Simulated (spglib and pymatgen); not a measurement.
# CeSnPd: a form to analyse

```cif
data_Ce4Pd4Sn4
_chemical_formula_sum 'Ce4 Sn4 Pd4'
_space_group_name_H-M_alt 'Pnma'
_space_group_IT_number 62
_space_group_name_Hall '-P 2ac 2n'
_cell_length_a 7.54824
_cell_length_b 4.74009
_cell_length_c 7.97173
_cell_angle_alpha 90.000
_cell_angle_beta 90.000
_cell_angle_gamma 90.000
loop_
_atom_site_label
_atom_site_type_symbol
_atom_site_symmetry_multiplicity
_atom_site_Wyckoff_symbol
_atom_site_fract_x
_atom_site_fract_y
_atom_site_fract_z
_atom_site_occupancy
Ce1 Ce 4 c 0.01311 0.25000 0.29548 1
Sn1 Sn 4 c 0.18734 0.25000 0.91282 1
Pd1 Pd 4 c 0.20536 0.75000 0.08300 1
```

Task: Which lines does a powder of this crystal give with Cu Kα radiation (λ = 1.54184 Å)?

Result: Simulated powder pattern, Cu Kα, λ = 1.54184 Å (kinematic, ideal powder, no thermal factors, no anomalous dispersion; the 30 strongest lines at most, above 1 %, up to 2θ = 90°):

| 2θ (°) | d (Å) | I/Imax (%) | hkl |
|---|---|---|---|
| 16.17 | 5.481 | 4.2 | (101) |
| 31.63 | 2.828 | 43 | (112) |
| 32.33 | 2.769 | 100 | (211) |
| 32.68 | 2.741 | 40 | (202) |
| 35.83 | 2.506 | 7.8 | (103) |
| 37.48 | 2.399 | 28 | (301) |
| 37.96 | 2.370 | 45 | (020) |
| 38.85 | 2.318 | 63 | (013) |
| 45.95 | 1.975 | 5.9 | (213) |
| 46.80 | 1.941 | 6.8 | (312) |
| 48.23 | 1.887 | 5.2 | (400) |
| 50.94 | 1.793 | 22 | (222) |
| 51.88 | 1.762 | 6.0 | (204) |
| 53.19 | 1.722 | 5.0 | (123) |
| 53.52 | 1.712 | 5.0 | (411) |
| 54.41 | 1.686 | 19 | (321) |
| 59.23 | 1.560 | 7.3 | (105) |
| 62.61 | 1.484 | 24 | (314) |
| 62.96 | 1.476 | 4.6 | (420) |
| 63.58 | 1.463 | 4.9 | (413) |
| 64.65 | 1.442 | 5.4 | (132) |
| 65.06 | 1.434 | 13 | (231) |
| 66.07 | 1.414 | 5.7 | (224) |
| 69.17 | 1.358 | 11 | (033) |
| 69.47 | 1.353 | 14 | (512) |
| 72.55 | 1.303 | 8.0 | (125) |
| 81.17 | 1.185 | 4.7 | (040) |
| 87.89 | 1.111 | 9.5 | (334) |
| 88.19 | 1.108 | 4.4 | (226) |
| 89.38 | 1.096 | 5.9 | (505) |

The structure is the DFT-relaxed one (GGA, GGA+U or r2SCAN) of Materials Project entry mp-21490. Worked out with spglib and pymatgen to 0.01 Å.
